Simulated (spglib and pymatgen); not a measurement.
CoAuO$_{2}$: trigonal, a = 2.8845 Å, b = 2.8845 Å, c = 18.2625 Å, α = 90.00°, β = 90.00°, γ = 120.00°.

Task: Give the spacings of the planes (-2 3 2) and (2 3 -1) and the angle between them.

Result: d(-2 3 2) = 0.939 Å, d(2 3 -1) = 0.573 Å, angle between normals 64.7°; both lie in the zone [-9 2 -12].

Task: Give the spacings of the planes (221) and (3 1 -2) and the angle between them.

Result: d(221) = 0.721 Å, d(3 1 -2) = 0.691 Å, angle between normals 17.4°; both lie in the zone [-5 7 -4].

Task: Compute d for (012) and (-1 2 -1) and their interplanar angle.

Result: d(012) = 2.410 Å, d(-1 2 -1) = 1.438 Å, angle between normals 35.7°; both lie in the zone [-5 -2 1].

Coordinates from mp-997161 of the Materials Project (computed, not measured). Worked out with spglib and pymatgen to 0.01 Å.
